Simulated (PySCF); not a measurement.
Gas-phase reaction: SnBr2 + 2 Cl → SnCl2 + Br2

Energies from PySCF, thermal terms from the rigid-rotor harmonic-oscillator model, ideal gas at 1 bar. † marks an energy on the PBE0/def2-TZVP geometry and frequencies. MP2 and CCSD(T) freeze the core. Open shells (unrestricted): Cl (multiplicity 2, electronic degeneracy 6); the rest are closed-shell singlets. Spin-orbit splitting is ignored; it lowers the true energy and changes the entropy of Cl. Sn: scalar-relativistic def2 core potential, no spin-orbit coupling. Br: all electrons, no relativistic terms. MP2 isn't extrapolated to the basis-set limit; its ΔH°(298 K) is -233.6 kJ in def2-SVP and -295.4 kJ in def2-TZVPP. CCSD(T) isn't extrapolated to the basis-set limit; its ΔH°(298 K) is -227.2 kJ in def2-SVP and -275.4 kJ in def2-TZVPP. The harmonic model lacks anharmonicity and excited electronic states, which grow with temperature; levels with a mode under 35 cm⁻¹ are left out. Soft modes under 120 cm⁻¹ make the harmonic entropy rough for SnBr2, SnCl2.

ΔH° and ΔS° at 298 K: CCSD(T)/def2-TZVPP† -275 kJ, -115 J/K; HF/def2-TZVP† -134 kJ, -115 J/K; M06-2X/def2-TZVP† -300 kJ, -115 J/K; MP2/def2-SVP† -234 kJ, -115 J/K; PBE/def2-TZVP† -324 kJ, -115 J/K.

Problem. With the heat capacities included, give log10 K (1 bar) at 500, 600, 1000, 1600, 1800 K from CCSD(T)/def2-TZVPP†, HF/def2-TZVP†, M06-2X/def2-TZVP†, MP2/def2-SVP†, PBE/def2-TZVP†.

Solution. 
| T (K) | CCSD(T)/def2-TZVPP† | HF/def2-TZVP† | M06-2X/def2-TZVP† | MP2/def2-SVP† | PBE/def2-TZVP† |
|---|---|---|---|---|---|
| 500 | 22.7 | 8.0 | 25.4 | 18.4 | 27.8 |
| 600 | 17.9 | 5.6 | 20.1 | 14.3 | 22.2 |
| 1000 | 8.2 | 0.9 | 9.6 | 6.1 | 10.8 |
| 1600 | 2.8 | -1.9 | 3.6 | 1.4 | 4.4 |
| 1800 | 1.7 | -2.4 | 2.5 | 0.5 | 3.2 |
